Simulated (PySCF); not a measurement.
Gas-phase reaction: 2 MoF6 + O2 → 2 MoOF4 + 2 F2

Computed with PySCF and rigid-rotor harmonic-oscillator thermochemistry at 1 bar. † marks an energy on the PBE0/def2-TZVP geometry and frequencies; other levels use their own. MP2 and CCSD(T) freeze the core. Open shells (unrestricted): O2 (multiplicity 3); the rest are closed-shell singlets. Mo: scalar-relativistic def2 core potential, no spin-orbit coupling. MP2 isn't extrapolated to the basis-set limit; its ΔH°(298 K) is 459.7 kJ in def2-SVP and 454.0 kJ in def2-TZVPP. CCSD(T) isn't extrapolated to the basis-set limit. The harmonic model lacks anharmonicity and excited electronic states, which grow with temperature; levels with a mode under 35 cm⁻¹ are left out. Soft modes under 120 cm⁻¹ make the harmonic entropy rough for MoF6, MoOF4. Warning, large T1 diagnostic: MoF6, MoOF4 (CCSD(T)/def2-SVP†).

| level | ΔE electronic, kJ | ΔH°(298 K), kJ | ΔS°(298 K), J/K | ΔG°(1600 K), kJ |
|---|---|---|---|---|
| CCSD(T)/def2-SVP† | 498 | 494 | 170 | 239 |
| M06-2X/def2-TZVP† | 534 | 530 | 170 | 275 |
| MP2/def2-SVP† | 464 | 460 | 170 | 205 |
| PBE/def2-TZVP† | 581 | 577 | 170 | 323 |
| PBE0/def2-TZVP | 579 | 575 | 170 | 321 |
| LDA/def2-TZVP† | 655 | 651 | 170 | 397 |
| ωB97X-V/def2-TZVP† | 575 | 571 | 170 | 317 |
ΔH° is lowest at MP2/def2-SVP† and highest at LDA/def2-TZVP†. No reference value is set beside these.
